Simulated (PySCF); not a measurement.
diethyl selenide (C4H10Se), SMILES CC[Se]CC.

The structure is a stationary point at B3LYP-D3(BJ)/def2-SVP. Other conformers were not sampled.

These are B3LYP-D3(BJ)/def2-SVP (PySCF 2.14.0) values and carry that method's errors.

Frequencies are harmonic and unscaled.

```json
[
 {"mode": "1", "ν (cm⁻¹)": "43", "IR (km/mol)": "0.1", "moving atoms (share of kinetic energy)": "C 49 %, H 49 %"},
 {"mode": "2", "ν (cm⁻¹)": "73", "IR (km/mol)": "0.5", "moving atoms (share of kinetic energy)": "C 49 %, H 41 %, Se 10 %"},
 {"mode": "3", "ν (cm⁻¹)": "142", "IR (km/mol)": "0.1", "moving atoms (share of kinetic energy)": "H 42 %, C 41 %, Se 17 %"},
 {"mode": "4", "ν (cm⁻¹)": "244", "IR (km/mol)": "0.0", "moving atoms (share of kinetic energy)": "H 91 %, C 8 %"},
 {"mode": "5", "ν (cm⁻¹)": "254", "IR (km/mol)": "0.1", "moving atoms (share of kinetic energy)": "H 76 %, C 20 %"},
 {"mode": "6", "ν (cm⁻¹)": "275", "IR (km/mol)": "0.4", "moving atoms (share of kinetic energy)": "C 59 %, H 35 %"},
 {"mode": "7", "ν (cm⁻¹)": "320", "IR (km/mol)": "0.4", "moving atoms (share of kinetic energy)": "C 54 %, H 27 %, Se 19 %"},
 {"mode": "8", "ν (cm⁻¹)": "560", "IR (km/mol)": "0.4", "moving atoms (share of kinetic energy)": "C 66 %, H 21 %, Se 13 %"},
 {"mode": "9", "ν (cm⁻¹)": "580", "IR (km/mol)": "0.5", "moving atoms (share of kinetic energy)": "C 65 %, H 22 %, Se 14 %"},
 {"mode": "10", "ν (cm⁻¹)": "742", "IR (km/mol)": "5.3", "moving atoms (share of kinetic energy)": "H 84 %, C 15 %"},
 {"mode": "11", "ν (cm⁻¹)": "772", "IR (km/mol)": "5.4", "moving atoms (share of kinetic energy)": "H 89 %, C 11 %"},
 {"mode": "12", "ν (cm⁻¹)": "976", "IR (km/mol)": "5.2", "moving atoms (share of kinetic energy)": "H 64 %, C 36 %"},
 {"mode": "13", "ν (cm⁻¹)": "985", "IR (km/mol)": "3.1", "moving atoms (share of kinetic energy)": "H 73 %, C 27 %"},
 {"mode": "14", "ν (cm⁻¹)": "995", "IR (km/mol)": "1.2", "moving atoms (share of kinetic energy)": "H 80 %, C 20 %"},
 {"mode": "15", "ν (cm⁻¹)": "1009", "IR (km/mol)": "0.2", "moving atoms (share of kinetic energy)": "H 75 %, C 25 %"},
 {"mode": "16", "ν (cm⁻¹)": "1061", "IR (km/mol)": "0.0", "moving atoms (share of kinetic energy)": "C 62 %, H 38 %"},
 {"mode": "17", "ν (cm⁻¹)": "1076", "IR (km/mol)": "5.0", "moving atoms (share of kinetic energy)": "C 57 %, H 43 %"},
 {"mode": "18", "ν (cm⁻¹)": "1244", "IR (km/mol)": "30.1", "moving atoms (share of kinetic energy)": "H 75 %, C 25 %"},
 {"mode": "19", "ν (cm⁻¹)": "1248", "IR (km/mol)": "16.8", "moving atoms (share of kinetic energy)": "H 77 %, C 23 %"},
 {"mode": "20", "ν (cm⁻¹)": "1258", "IR (km/mol)": "8.8", "moving atoms (share of kinetic energy)": "H 79 %, C 21 %"},
 {"mode": "21", "ν (cm⁻¹)": "1267", "IR (km/mol)": "14.6", "moving atoms (share of kinetic energy)": "H 74 %, C 25 %"},
 {"mode": "22", "ν (cm⁻¹)": "1394", "IR (km/mol)": "2.3", "moving atoms (share of kinetic energy)": "H 80 %, C 20 %"},
 {"mode": "23", "ν (cm⁻¹)": "1396", "IR (km/mol)": "1.9", "moving atoms (share of kinetic energy)": "H 80 %, C 20 %"},
 {"mode": "24", "ν (cm⁻¹)": "1444", "IR (km/mol)": "3.4", "moving atoms (share of kinetic energy)": "H 90 %, C 10 %"},
 {"mode": "25", "ν (cm⁻¹)": "1461", "IR (km/mol)": "0.5", "moving atoms (share of kinetic energy)": "H 91 %, C 9 %"},
 {"mode": "26", "ν (cm⁻¹)": "1464", "IR (km/mol)": "9.4", "moving atoms (share of kinetic energy)": "H 96 %"},
 {"mode": "27", "ν (cm⁻¹)": "1466", "IR (km/mol)": "6.7", "moving atoms (share of kinetic energy)": "H 97 %"},
 {"mode": "28", "ν (cm⁻¹)": "1473", "IR (km/mol)": "2.1", "moving atoms (share of kinetic energy)": "H 96 %"},
 {"mode": "29", "ν (cm⁻¹)": "1477", "IR (km/mol)": "2.6", "moving atoms (share of kinetic energy)": "H 96 %"},
 {"mode": "30", "ν (cm⁻¹)": "3024", "IR (km/mol)": "28.8", "moving atoms (share of kinetic energy)": "H 97 %"},
 {"mode": "31", "ν (cm⁻¹)": "3028", "IR (km/mol)": "26.8", "moving atoms (share of kinetic energy)": "H 97 %"},
 {"mode": "32", "ν (cm⁻¹)": "3053", "IR (km/mol)": "22.3", "moving atoms (share of kinetic energy)": "H 95 %"},
 {"mode": "33", "ν (cm⁻¹)": "3055", "IR (km/mol)": "12.2", "moving atoms (share of kinetic energy)": "H 95 %"},
 {"mode": "34", "ν (cm⁻¹)": "3100", "IR (km/mol)": "21.1", "moving atoms (share of kinetic energy)": "H 91 %, C 9 %"},
 {"mode": "35", "ν (cm⁻¹)": "3105", "IR (km/mol)": "0.2", "moving atoms (share of kinetic energy)": "H 90 %, C 10 %"},
 {"mode": "36", "ν (cm⁻¹)": "3107", "IR (km/mol)": "12.1", "moving atoms (share of kinetic energy)": "H 90 %, C 10 %"},
 {"mode": "37", "ν (cm⁻¹)": "3108", "IR (km/mol)": "8.7", "moving atoms (share of kinetic energy)": "H 90 %, C 10 %"},
 {"mode": "38", "ν (cm⁻¹)": "3124", "IR (km/mol)": "29.5", "moving atoms (share of kinetic energy)": "H 90 %, C 10 %"},
 {"mode": "39", "ν (cm⁻¹)": "3129", "IR (km/mol)": "20.4", "moving atoms (share of kinetic energy)": "H 90 %, C 10 %"}
]
```
